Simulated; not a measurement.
Job for the program: R-revPBE/def2-TZVPPD on PH3 (SMILES P). Files ending in .json are basis or fitting sets from the Basis Set Exchange.

Input for the program:
```yaml
crystal:
  periodic: [false, false, false]
  atoms:
    - {symbol: P, position_ang: [0.21242881, -1.01428046, 1.20216667]}
    - {symbol: H, position_ang: [-0.99159670, -0.30691906, 0.95595690]}
    - {symbol: H, position_ang: [1.00744067, 0.15961408, 1.20616193]}
    - {symbol: H, position_ang: [0.44516401, -1.28152359, -0.17060814]}
basis:
  gaussian:
    orbitals: def2-TZVPPD.json
hamiltonian:
  xc: {name: revPBE}
scf: {lower_state_search: off}
```

Output:

```
Functional definition: revPBE
[...]
these checks for a lower state are left out or cut short: stability, starts, cluster_reference, orbital_swaps, neighbouring_geometries, increment
integrals: 0.02 GiB planned
493 factors; their error is unknown
mean field: 0.19 GiB planned
mean field evaluation 1: about -9335.0404 eV, gradient 1.6e1 eV
mean field evaluation 2: about -9335.3410 eV, gradient 1.4e1 eV
mean field evaluation 4: about -9335.9219 eV, gradient 5.2e-1 eV
mean field evaluation 8: about -9335.9035 eV, gradient 6.6e-3 eV
mean field -9335.90350431 eV, -343.0881256809 hartree, gradient 5.7e-7 eV, S^2 0.000000; 0 other end points of the search recorded, 0 dependent functions left out
reference -9335.90354251 eV, -343.0881270845 hartree; 9, 9 occupied and 90, 90 virtual orbitals, 493 factors
Total energy: -9335.90354251 eV, -343.0881270845 hartree
Checks for a lower state left out: stability, starts, cluster_reference, orbital_swaps, neighbouring_geometries, increment
```

The calculation finished and met its thresholds.

Cost: around 0.26 core-seconds (rough).
